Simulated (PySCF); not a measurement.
# Exercise with solution: oscillator strength and radiative lifetime

Zn(SMe)(SiH3) (CH6SSiZn), SMILES [Zn]([SiH3])[S]C.

Coordinates come from a ωB97X-D3(BJ)/def2-SVP optimisation. The structure was generated by enumeration; whether it is a known compound was not checked. One conformer was computed; it need not be the lowest.

TDDFT-PBE/def2-SVPD in PySCF 2.14.0 puts the first singlet state with f over 0.02 at 4.24 eV (vertical), with the transition dipole (0.203, 0.172, 0.458) in atomic units.

Task: Find the oscillator strength, the wavelength and the radiative lifetime that this transition would have in vacuum if emission retraced absorption.

Result: 
|μ|² = 0.2806 au, so |μ| = 1.35 D. ΔE = 4.24/27.211 = 0.1558 hartree. f = (2/3) ΔE |μ|² = 0.029 (the program prints 0.029).
λ = 1239.84/4.24 = 292 nm; ν = 34198 cm⁻¹.
Einstein's coefficient A = 0.6670 ν² f s⁻¹ (ν in cm⁻¹) = 2.3e7 s⁻¹, so τ = 1/A = 44 ns. This state is S2; the lower singlet has f = 0.000. The figure is the radiative limit of this one transition; relaxation, internal conversion, crossing to triplets and a medium change what is measured.
